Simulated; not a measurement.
Potential energy curve for CH, doublet.

Methods: UHF/cc-pVTZ; UMP2 = MP2 on UHF/cc-pVTZ, frozen core; UCCSD = CCSD on UHF/cc-pVTZ, frozen core run with an electronic-structure code; UCCSD(T) = unnamed code with CCSD(T) on UHF/cc-pVTZ, frozen core; CASSCF(5,5)/cc-pVTZ; MRCISD+Q = FIC MRCISD+Q on CASSCF(5,5)/cc-pVTZ, frozen core; NEVPT2 = SC NEVPT2 on CASSCF(5,5)/cc-pVTZ, frozen core run with an electronic-structure code; NEVPT4(SD) = FIC NEVPT4(SD) on CASSCF(5,5)/cc-pVTZ, frozen core; UCCSDT = CCSDT on UHF/cc-pVTZ, frozen core run with an electronic-structure code; UCCSDT(Q) = unnamed code with CCSDT(Q) on UHF/cc-pVTZ, frozen core; UKS-BLYP = unrestricted BLYP/cc-pVTZ; UKS-PBE0 = unnamed code with unrestricted PBE0/cc-pVTZ; UKS-PBE = unrestricted PBE/cc-pVTZ run with an electronic-structure code; FCI = unnamed code with full CI/cc-pVTZ, frozen core.

All curves are set to zero at 1.13 Å and compared with full CI in the same basis at 1.13, 1.16, 1.20, 1.23, 1.30, 1.37, 1.54, 1.71, 1.86, 1.99, 2.23, 2.49, 2.80, 3.09, 3.42, 3.93, 4.59 Å.

**Question.** Which method stays most parallel to full CI over these points, and which least?

**Answer.** UCCSDT(Q) has the smallest spread and UHF the largest. In order (eV): UCCSDT(Q) 0.0049, UCCSDT 0.0122, MRCISD+Q 0.0318, NEVPT4(SD) 0.0528, UCCSD(T) 0.1089, NEVPT2 0.1452, UCCSD 0.1825, UKS-PBE 0.2257, UKS-PBE0 0.2419, UKS-BLYP 0.2692, CASSCF(5,5) 0.4315, UMP2 0.7331, UHF 1.3294.

Errors against full CI at some of the points (eV):

```json
[
 {"method": "UCCSDT(Q)", "1.37 Å": "0.000", "1.71 Å": "0.000", "2.23 Å": "-0.001", "2.80 Å": "0.001", "4.59 Å": "-0.002"},
 {"method": "UCCSDT", "1.37 Å": "0.001", "1.71 Å": "0.003", "2.23 Å": "0.008", "2.80 Å": "0.008", "4.59 Å": "-0.004"},
 {"method": "MRCISD+Q", "1.37 Å": "0.003", "1.71 Å": "0.003", "2.23 Å": "-0.007", "2.80 Å": "-0.021", "4.59 Å": "-0.028"},
 {"method": "NEVPT4(SD)", "1.37 Å": "-0.003", "1.71 Å": "-0.010", "2.23 Å": "-0.026", "2.80 Å": "-0.045", "4.59 Å": "-0.053"},
 {"method": "UCCSD(T)", "1.37 Å": "-0.002", "1.71 Å": "0.016", "2.23 Å": "0.092", "2.80 Å": "0.035", "4.59 Å": "-0.017"},
 {"method": "NEVPT2", "1.37 Å": "-0.026", "1.71 Å": "-0.055", "2.23 Å": "-0.095", "2.80 Å": "-0.130", "4.59 Å": "-0.145"},
 {"method": "UCCSD", "1.37 Å": "0.013", "1.71 Å": "0.065", "2.23 Å": "0.125", "2.80 Å": "0.004", "4.59 Å": "-0.055"},
 {"method": "UKS-PBE", "1.37 Å": "-0.078", "1.71 Å": "-0.090", "2.23 Å": "0.101", "2.80 Å": "0.118", "4.59 Å": "0.122"},
 {"method": "UKS-PBE0", "1.37 Å": "0.013", "1.71 Å": "0.126", "2.23 Å": "0.199", "2.80 Å": "0.080", "4.59 Å": "0.052"},
 {"method": "UKS-BLYP", "1.37 Å": "-0.076", "1.71 Å": "-0.115", "2.23 Å": "0.024", "2.80 Å": "0.099", "4.59 Å": "0.154"},
 {"method": "CASSCF(5,5)", "1.37 Å": "-0.066", "1.71 Å": "-0.170", "2.23 Å": "-0.317", "2.80 Å": "-0.403", "4.59 Å": "-0.431"},
 {"method": "UMP2", "1.37 Å": "0.084", "1.71 Å": "0.439", "2.23 Å": "0.086", "2.80 Å": "-0.217", "4.59 Å": "-0.294"},
 {"method": "UHF", "1.37 Å": "0.188", "1.71 Å": "0.285", "2.23 Å": "-0.505", "2.80 Å": "-0.902", "4.59 Å": "-1.004"}
]
```

The unrestricted determinant behind UHF, UMP2, UCCSD, UCCSD(T), UCCSDT, UCCSDT(Q) is spin-contaminated at 0.90 to 4.59 Å (<S²> up to 1.8, against 0.75 for a pure doublet). The unrestricted determinant behind UKS-BLYP is spin-contaminated at 2.23 to 4.59 Å (<S²> up to 1.8, against 0.75 for a pure doublet). The unrestricted determinant behind UKS-PBE0 is spin-contaminated at 0.90 to 1.20, 1.86 to 4.59 Å (<S²> up to 1.8, against 0.75 for a pure doublet). The unrestricted determinant behind UKS-PBE is spin-contaminated at 0.90 to 1.09, 2.23 to 4.59 Å (<S²> up to 1.8, against 0.75 for a pure doublet).
